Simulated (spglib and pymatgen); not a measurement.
**Al₉Rh₂: one structure**

```yaml
crystal:
  lattice:
    - [6.32186, 0.00000, 0.00000]
    - [0.00000, 6.42180, 0.00000]
    - [-0.78874, 0.00000, 8.62178]
  atoms:
    - { symbol: Al, position: [0.50000, 0.50000, 0.00000] }
    - { symbol: Al, position: [0.50000, 0.00000, 0.50000] }
    - { symbol: Al, position: [0.28788, 0.39457, 0.46122] }
    - { symbol: Al, position: [0.71212, 0.60543, 0.53878] }
    - { symbol: Al, position: [0.71212, 0.89457, 0.03878] }
    - { symbol: Al, position: [0.28788, 0.10543, 0.96122] }
    - { symbol: Al, position: [0.09738, 0.47684, 0.73004] }
    - { symbol: Al, position: [0.90262, 0.52316, 0.26996] }
    - { symbol: Al, position: [0.90262, 0.97684, 0.76996] }
    - { symbol: Al, position: [0.09738, 0.02316, 0.23004] }
    - { symbol: Al, position: [0.11131, 0.69561, 0.00375] }
    - { symbol: Al, position: [0.88869, 0.30439, 0.99625] }
    - { symbol: Al, position: [0.88869, 0.19561, 0.49625] }
    - { symbol: Al, position: [0.11131, 0.80439, 0.50375] }
    - { symbol: Al, position: [0.40232, 0.78659, 0.77291] }
    - { symbol: Al, position: [0.59768, 0.21341, 0.22709] }
    - { symbol: Al, position: [0.59768, 0.28659, 0.72709] }
    - { symbol: Al, position: [0.40232, 0.71341, 0.27291] }
    - { symbol: Rh, position: [0.23619, 0.37717, 0.16901] }
    - { symbol: Rh, position: [0.76381, 0.62283, 0.83099] }
    - { symbol: Rh, position: [0.76381, 0.87717, 0.33099] }
    - { symbol: Rh, position: [0.23619, 0.12283, 0.66901] }
```

### Question
Find the space group, the conventional cell and the occupied Wyckoff positions.

### Answer
Monoclinic, point group 2/m, Pearson symbol mP22; the primitive cell holds 22 atoms. Sites, in one of the equivalent choices of origin:

Space group P2₁/c (No. 14); a = 6.3219 Å, b = 6.4218 Å, c = 8.6578 Å, α = 90.00°, β = 95.23°, γ = 90.00°

| atom | site | symmetry | x | y | z |
|---|---|---|---|---|---|
| Al | 2d | -1 | 0.5000 | 0.0000 | 0.5000 |
| Al | 4e | 1 | 0.2879 | 0.3946 | 0.4612 |
| Al | 4e | 1 | 0.0974 | 0.0232 | 0.2300 |
| Al | 4e | 1 | 0.1113 | 0.6956 | 0.0037 |
| Al | 4e | 1 | 0.5977 | 0.2134 | 0.2271 |
| Rh | 4e | 1 | 0.2362 | 0.3772 | 0.1690 |

Structure: Materials Project mp-1645, relaxed with DFT. Worked out with spglib and pymatgen to 0.01 Å.
